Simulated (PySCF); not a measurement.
Gas-phase reaction: 2 HBNH ⇌ 2 B + N₂ + 4 H

Method: PySCF energies (xtb for GFN2) plus ideal-gas RRHO corrections (1 bar). † marks an energy on the PBE0/def2-TZVP geometry and frequencies; other levels use their own. Open shells (unrestricted): B (multiplicity 2, electronic degeneracy 6), H (multiplicity 2); the rest are closed-shell singlets. GFN2 has no spin-polarisation term. Spin-orbit splitting is ignored; it lowers the true energy and changes the entropy of B. B3LYP is the form with VWN-RPA correlation. HBNH: computed as isolated molecules; such fragments, hydroxides, amides, oligomers or adducts are transient or little studied in the gas. The harmonic model lacks anharmonicity and excited electronic states, which grow with temperature; levels with a mode under 35 cm⁻¹ are left out.

ΔH° and ΔS° at 298 K: B3LYP/def2-TZVP† 1943 kJ, 537 J/K; BLYP/def2-TZVP† 1924 kJ, 537 J/K; GFN2-xTB 2801 kJ, 534 J/K.

Task: With the heat capacities included, give log10 K (1 bar) at 800, 1000, 1400, 1600, 2000 K from B3LYP/def2-TZVP†, BLYP/def2-TZVP†, GFN2-xTB.

Result: 
| T (K) | B3LYP/def2-TZVP† | BLYP/def2-TZVP† | GFN2-xTB |
|---|---|---|---|
| 800 | -97.9 | -96.6 | -154.1 |
| 1000 | -72.2 | -71.2 | -117.3 |
| 1400 | -42.8 | -42.1 | -75.1 |
| 1600 | -33.6 | -33.0 | -61.9 |
| 2000 | -20.7 | -20.2 | -43.4 |
